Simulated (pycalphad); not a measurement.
An equivalent pycalphad script:

```python
from pycalphad import Database, equilibrium, calculate, variables as v
import numpy as np
db = Database('COST507.tdb')
comps = ['CU', 'NI', 'VA']
phases = ['FCC_A1', 'LIQUID']
eq = equilibrium(db, comps, phases, {v.X('NI'): 0.1605, v.T: np.arange(1950, 499, -50), v.P: 101325, v.N: 1}, output=['HM', 'SM'])
```

CALPHAD calculation (pycalphad, COST 507 light-alloy database (1999)), 1 atm. These are 1990s assessments: newer ones move some temperatures and phases. Phase fractions are per mole of atoms. Diffusion is slow at the low end, where real alloys seldom reach equilibrium.

Results at three of the temperatures:

```
T = 1650.00 K, P = 101325 Pa, N = 1 mol of atoms
G = -100329 J/mol, H = 54773 J/mol, S = 94.00 J/(mol K)  (SER reference)
chemical potentials (J/mol): Cu -98787, Ni -108394
phase             fraction      x(Cu)      x(Ni)
LIQUID              1.0000     0.8395     0.1605
```

```
T = 1250.00 K, P = 101325 Pa, N = 1 mol of atoms
G = -66268 J/mol, H = 27625 J/mol, S = 75.11 J/(mol K)  (SER reference)
chemical potentials (J/mol): Cu -64999, Ni -72909
phase             fraction      x(Cu)      x(Ni)
FCC_A1              1.0000     0.8395     0.1605
```

```
T = 500.00 K, P = 101325 Pa, N = 1 mol of atoms
G = -18352 J/mol, H = 6338 J/mol, S = 49.38 J/(mol K)  (SER reference)
chemical potentials (J/mol): Cu -18565, Ni -17238
phase             fraction      x(Cu)      x(Ni)
FCC_A1              1.0000     0.8395     0.1605
```

Changes of the phase set, refined by bisection:

```csv
T (°C),phases above,phases below
1174.7,liquid,fcc + liquid
1145.6,fcc + liquid,fcc
```

FCC_A1 is fcc.
